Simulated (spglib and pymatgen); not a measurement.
Space group Im-3 (No. 204); a = b = c = 9.732 Å, α = β = γ = 90.00°

```tsv
atom	site	symmetry	x	y	z
Y	24g	m..	0.0000	0.3035	0.1880
In	2a	m-3.	0.0000	0.0000	0.0000
Ni	12e	mm2..	0.0000	0.1200	0.5000
```

Q: Compute the powder pattern for Mo Kα radiation (λ = 0.71073 Å).

A: Simulated powder pattern, Mo Kα, λ = 0.71073 Å (kinematic, ideal powder, no thermal factors, no anomalous dispersion; the 30 strongest lines at most, above 1 %, up to 2θ = 45°):

```json
[
 {"2θ (°)": "8.38", "I/Imax (%)": "7.9", "hkl": "(200)"},
 {"2θ (°)": "13.26", "I/Imax (%)": "19", "hkl": "(301)+(310)"},
 {"2θ (°)": "14.53", "I/Imax (%)": "35", "hkl": "(222)"},
 {"2θ (°)": "15.71", "I/Imax (%)": "100", "hkl": "(312)+(321)"},
 {"2θ (°)": "16.80", "I/Imax (%)": "16", "hkl": "(400)"},
 {"2θ (°)": "17.82", "I/Imax (%)": "12", "hkl": "(411)+(330)"},
 {"2θ (°)": "18.80", "I/Imax (%)": "2.3", "hkl": "(420)+(402)"},
 {"2θ (°)": "21.46", "I/Imax (%)": "30", "hkl": "(431)+(501)"},
 {"2θ (°)": "24.59", "I/Imax (%)": "27", "hkl": "(530)+(503)"},
 {"2θ (°)": "25.31", "I/Imax (%)": "14", "hkl": "(600)+(442)"},
 {"2θ (°)": "26.02", "I/Imax (%)": "30", "hkl": "(523)+(611)"},
 {"2θ (°)": "27.38", "I/Imax (%)": "4.6", "hkl": "(514)+(541)"},
 {"2θ (°)": "28.68", "I/Imax (%)": "4.6", "hkl": "(613)+(631)"},
 {"2θ (°)": "29.93", "I/Imax (%)": "20", "hkl": "(534)+(543)"},
 {"2θ (°)": "30.53", "I/Imax (%)": "3.2", "hkl": "(640)+(604)"},
 {"2θ (°)": "31.13", "I/Imax (%)": "5.9", "hkl": "(712)+(552)"},
 {"2θ (°)": "31.72", "I/Imax (%)": "1.7", "hkl": "(642)+(624)"},
 {"2θ (°)": "33.42", "I/Imax (%)": "6.5", "hkl": "(732)+(615)"},
 {"2θ (°)": "34.51", "I/Imax (%)": "3.0", "hkl": "(714)+(741)"},
 {"2θ (°)": "35.58", "I/Imax (%)": "10", "hkl": "(653)"},
 {"2θ (°)": "36.10", "I/Imax (%)": "16", "hkl": "(822)+(660)"},
 {"2θ (°)": "36.61", "I/Imax (%)": "17", "hkl": "(831)+(705)"},
 {"2θ (°)": "37.63", "I/Imax (%)": "3.7", "hkl": "(752)+(725)"},
 {"2θ (°)": "39.10", "I/Imax (%)": "1.9", "hkl": "(842)+(824)"},
 {"2θ (°)": "39.59", "I/Imax (%)": "3.4", "hkl": "(761)+(655)"},
 {"2θ (°)": "40.54", "I/Imax (%)": "4.8", "hkl": "(745)+(754)"},
 {"2θ (°)": "41.47", "I/Imax (%)": "2.4", "hkl": "(923)+(763)"},
 {"2θ (°)": "42.38", "I/Imax (%)": "8.4", "hkl": "(835)+(941)"},
 {"2θ (°)": "42.83", "I/Imax (%)": "3.6", "hkl": "(10 0 0)+(860)"},
 {"2θ (°)": "44.16", "I/Imax (%)": "3.5", "hkl": "(950)+(905)"}
]
```

The structure is the DFT-relaxed one (GGA, GGA+U or r2SCAN) of Materials Project entry mp-1207989. (spglib and pymatgen; tolerance 0.01 Å.)
